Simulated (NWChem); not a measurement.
```csv
,SMILES,formula,geometry optimised at
A,C[Se]C=C,C3H6Se,PBE0/def2-SVP
B,NC[Si@H](F)Cl,CH5ClFNSi,B3LYP/6-31G* (spherical d)
C,FB(S)S,BH2S2F,PBE0/def2-SVP
D,O([SiH3])[SiH2]C,CH8OSi2,PBE0/def2-SVP
```

Q: Rank by dipole moment, lowest first, as NWChem gives it at PBE0/6-31G*. Flexible species stand in one conformer each, which need not be the lowest.

A: D (0.60 D), A (1.55 D), B (1.80 D), C (2.19 D)
